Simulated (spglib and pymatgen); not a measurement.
```yaml
crystal:
  lattice:
    - [9.99082, 0.00000, 0.00000]
    - [-4.99541, 8.65230, 0.00000]
    - [0.00000, 0.00000, 3.71672]
  atoms:
    - { symbol: Ho, position: [0.33333, 0.66667, 0.75000] }
    - { symbol: Ho, position: [0.66667, 0.33333, 0.25000] }
    - { symbol: Br, position: [0.21229, 0.42459, 0.25000] }
    - { symbol: Br, position: [0.78771, 0.57541, 0.75000] }
    - { symbol: Br, position: [0.78771, 0.21229, 0.75000] }
    - { symbol: Br, position: [0.21229, 0.78771, 0.25000] }
    - { symbol: Br, position: [0.57541, 0.78771, 0.25000] }
    - { symbol: Br, position: [0.42459, 0.21229, 0.75000] }
```

### Question
Compute the reciprocal basis b1, b2, b3 (a_i·b_j = 2π δ_ij).

### Answer
rows in 1/Å:
```
0.6289  0.3631  0.0000
0.0000  0.7262  0.0000
0.0000  0.0000  1.6905
```

Zone volume 0.7721 Å⁻³.

### Question
How many irreducible k-points remain of a Γ-centred 6×6×12 mesh, with time reversal?

### Answer
49 of 432.

Structure: Materials Project mp-977375, relaxed with DFT. Analysis: spglib and pymatgen, 0.01 Å.
